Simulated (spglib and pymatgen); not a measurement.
```
CELL_PARAMETERS angstrom
      3.34562     0.00000     0.00000
     -1.67281     2.89739     0.00000
      0.00000     0.00000    22.22532
ATOMIC_POSITIONS crystal
  Zr 0.33333 0.66667 0.05869
  Zr 0.66667 0.33333 0.94131
  Zr 0.66667 0.33333 0.55869
  Zr 0.33333 0.66667 0.44131
  Al 0.00000 0.00000 0.34022
  Al 0.00000 0.00000 0.65978
  Al 0.00000 0.00000 0.84022
  Al 0.00000 0.00000 0.15978
  Al 0.66667 0.33333 0.25000
  Al 0.33333 0.66667 0.75000
  C  0.66667 0.33333 0.37107
  C  0.33333 0.66667 0.62893
  C  0.33333 0.66667 0.87107
  C  0.66667 0.33333 0.12893
  C  0.00000 0.00000 0.00000
  C  0.00000 0.00000 0.50000
  C  0.00000 0.00000 0.25000
  C  0.00000 0.00000 0.75000
```

Question: Determine the space group and list the independent atoms.

Answer: Hexagonal, point group 6/mmm, Pearson symbol hP18; the primitive cell holds 18 atoms. Sites, in one of the equivalent choices of origin:

Space group P6₃/mmc (No. 194); a = 3.3456 Å, b = 3.3456 Å, c = 22.2253 Å, α = 90.00°, β = 90.00°, γ = 120.00°

```tsv
atom	site	symmetry	x	y	z
Zr	4f	3m.	0.3333	0.6667	0.0587
Al	4e	3m.	0.0000	0.0000	0.1598
Al	2d	-6m2	0.6667	0.3333	0.2500
C	4f	3m.	0.6667	0.3333	0.1289
C	2a	-3m.	0.0000	0.0000	0.0000
C	2b	-6m2	0.0000	0.0000	0.2500
```

The structure is the DFT-relaxed one (GGA, GGA+U or r2SCAN) of Materials Project entry mp-567748. Analysis: spglib and pymatgen, 0.01 Å.
